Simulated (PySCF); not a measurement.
Gas-phase reaction: 6 H2SiNH + 3 NH2 → Si2N + 4 SiH2(NH2)2

Method: PySCF energies (xtb for GFN2) plus ideal-gas RRHO corrections (1 bar). † marks an energy on the PBE0/def2-TZVP geometry and frequencies; other levels use their own. 6-31G* has spherical d functions here. Open shells (unrestricted): NH2 (multiplicity 2), Si2N (multiplicity 2, electronic degeneracy 4); the rest are closed-shell singlets. GFN2 has no spin-polarisation term. Spin-orbit splitting is ignored; it lowers the true energy and changes the entropy of Si2N. B3LYP is the form with VWN-RPA correlation. No R ln 2 is added for the mirror-image form of SiH2(NH2)2. H2SiNH, SiH2(NH2)2: computed as isolated molecules; such fragments, hydroxides, amides, oligomers or adducts are transient or little studied in the gas. The harmonic model lacks anharmonicity and excited electronic states, which grow with temperature; levels with a mode under 35 cm⁻¹ are left out. Internal rotation in SiH2(NH2)2 is treated as a harmonic vibration of one conformer, which makes the entropy rough.

```csv
level,"ΔE electronic, kJ","ΔH°(298 K), kJ","ΔS°(298 K), J/K","ΔG°(1200 K), kJ"
B3LYP/6-31G*,-1777,-1668,-649,-905
BLYP/def2-TZVP†,-1678,-1570,-640,-819
GFN2-xTB,-1263,-1164,-646,-402
PBE/def2-SVP,-1805,-1699,-647,-940
PBE/def2-TZVP†,-1789,-1681,-640,-930
PBE0/def2-TZVP,-1874,-1767,-640,-1016
r2SCAN/def2-TZVP†,-1818,-1711,-640,-960
LDA/def2-TZVP†,-2069,-1962,-640,-1211
ωB97M-V/def2-TZVP†,-1899,-1791,-640,-1040
ωB97X-V/def2-TZVP†,-1892,-1785,-640,-1034
```
ΔH° is lowest at LDA/def2-TZVP† and highest at GFN2-xTB. No reference value is set beside these.
